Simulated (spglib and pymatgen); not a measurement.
PrTl(PSe$_{3}$)$_{2}$ in P2₁/c

Space group P2₁/c (No. 14); a = 12.5364 Å, b = 7.8329 Å, c = 12.0422 Å, α = 90.00°, β = 109.44°, γ = 90.00°

```
atom  site  symmetry       x       y       z
----  ----  --------  ------  ------  ------
Pr      4e         1  0.3501  0.6030  0.0949
Tl      4e         1  0.1267  0.4122  0.3748
P       4e         1  0.3220  0.0965  0.2549
P       4e         1  0.2083  0.8811  0.2689
Se      4e         1  0.1283  0.7846  0.0871
Se      4e         1  0.6715  0.1856  0.1310
Se      4e         1  0.5522  0.4735  0.3142
Se      4e         1  0.2115  0.2901  0.1394
Se      4e         1  0.4087  0.1927  0.4366
Se      4e         1  0.1076  0.9820  0.3716
```

Task: Do the factor-group analysis of the Γ-point phonons.

Result: Point group 2/m, 40 atoms in the primitive cell, 120 modes. Γ = 30Ag + 30Bg + 30Au + 30Bu. Acoustic: Au + 2Bu. IR active: 29Au + 28Bu. Raman active: 30Ag + 30Bg. Silent: none. (Labels as in phonopy's character tables, standard setting.)

The structure is the DFT-relaxed one (GGA, GGA+U or r2SCAN) of Materials Project entry mp-1195020. Worked out with spglib and pymatgen to 0.01 Å.
